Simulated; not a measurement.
A self-consistent single point of HfO2 (P1, 3 atoms in the cell) with the unnamed code.

Method: BLYP, default PAW files made with PBE (plane waves; the unnamed code).

```xyz
3
Lattice="0.0000 2.5161 2.5161 2.5161 0.0000 2.5161 2.5161 2.5161 0.0000" Properties=species:S:1:pos:R:3 pbc="T T T"
Hf    -0.1253    -0.0103     0.0580
O      3.8046     3.7494     3.8703
O      1.3529     1.2931     1.1039
```

Reference input (self-consistent single point, DFT, PBEsol, plane waves, default PAW files made with PBE): kpoints.mp_grid.grid = 8 8 8; hamiltonian.xc = pbesol; hamiltonian.pseudopotentials = {kind: paw} (the program's default PAW files); scf.occupations.method = gaussian; scf.occupations.width = 0.0015 Ry. This run's input differs from it in these lines:

Input for the unnamed code:
```diff
@@ -13,3 +13,3 @@
 hamiltonian:
-  xc: pbesol
+  xc: blyp
   pseudopotentials: { kind: paw }
```

The program printed (abridged):

```
SCF iter   1: F=—  HF=-16888.565962 eV  |F-HF|=—  |Δ(HF+E_count)|=         —  Δρ=2.52e-2  dr2=1.47e-1  ethr=1.77e-3  ⟨swp⟩=5.1  Hψ=22385  notcnv=0
all-band conjugate gradients solve this SCF's bands
preconditioner: auto → none
SCF iter   2: F=—  HF=-16888.545771 eV  |F-HF|=—  |Δ(HF+E_count)|=   2.02e-2  Δρ=1.59e-2  dr2=7.20e-2  ethr=3.87e-4  ⟨swp⟩=2.2  Hψ=13062  notcnv=0
   [... lines left out ...]
SCF iter   5: F=—  HF=-16888.526538 eV  |F-HF|=—  |Δ(HF+E_count)|=   3.53e-6  Δρ=2.14e-4  dr2=5.94e-6  ethr=5.81e-8  ⟨swp⟩=2.0  Hψ=10920  notcnv=0
SCF iter   6: F=—  HF=-16888.526543 eV  |F-HF|=—  |Δ(HF+E_count)|=   4.41e-6  Δρ=1.59e-4  dr2=6.57e-6  ethr=1.56e-8  ⟨swp⟩=2.0  Hψ=9883  notcnv=0
SCF iter   7: F=—  HF=-16888.526542 eV  |F-HF|=—  |Δ(HF+E_count)|=   9.26e-7  Δρ=2.33e-5  dr2=1.27e-7  ethr=1.56e-8  ⟨swp⟩=2.0  Hψ=9689  notcnv=0
SCF iter   8: F=-16888.526542 eV  HF=-16888.526542 eV  |F-HF|=2.26e-9  |Δ(HF+E_count)|=   4.88e-8  Δρ=6.71e-6  dr2=6.76e-9  ethr=2.63e-10  ⟨swp⟩=4.6  Hψ=23350  notcnv=0
SCF 1 converged in 8 iterations: F = -16888.526542 eV  dr2 = 6.76e-9
Free energy (F): -16888.526542 eV
Internal energy: -16888.526542 eV  (E = F + TS)
E sigma→0 (E₀):  -16888.526542 eV
Fermi energy:    18.895595 eV
--- Forces (eV/Å), atoms counted from 1 ---
  atom   1  Hf     2.13487045     1.75518721    -1.23808625
  atom   2  O     -0.05117300     0.48364450    -2.54383074
  atom   3  O     -2.08370859    -2.23883135     3.78193873
--- Stress (GPa, compression-positive) ---
       25.412687      14.123448      -6.779784
       14.123448      27.408223      -5.060186
       -6.779784      -5.060185      32.069518
  P = ⅓ Tr σ = 28.2968 GPa (282.968 kbar)
  The stress holds the Pulay correction. Without it, at fixed plane waves, as pw.x and ABINIT print it: P = 27.3087 GPa
```

The run converged in 8 iterations. Against the reference run the pressure goes from 12.47 to 28.30 GPa, the largest force goes from 4.548 to 4.864 eV/Å and the gap on the mesh goes from 3.578 to 3.796 eV.

The starting cell comes from a database of computed structures (which also holds hypothetical and non-ambient phases and stackings), without a prior relaxation at this level. Its atoms were displaced at random from the sites of space group no. 225. Spin-orbit coupling is off. With a pressure of about 28 GPa the cell is away from its equilibrium volume at this level. Forces in this geometry exceed 1 eV/Å. The unnamed code's pressure includes its estimate of the finite-basis (Pulay) stress. Without the estimate this run gives 27.31 GPa.
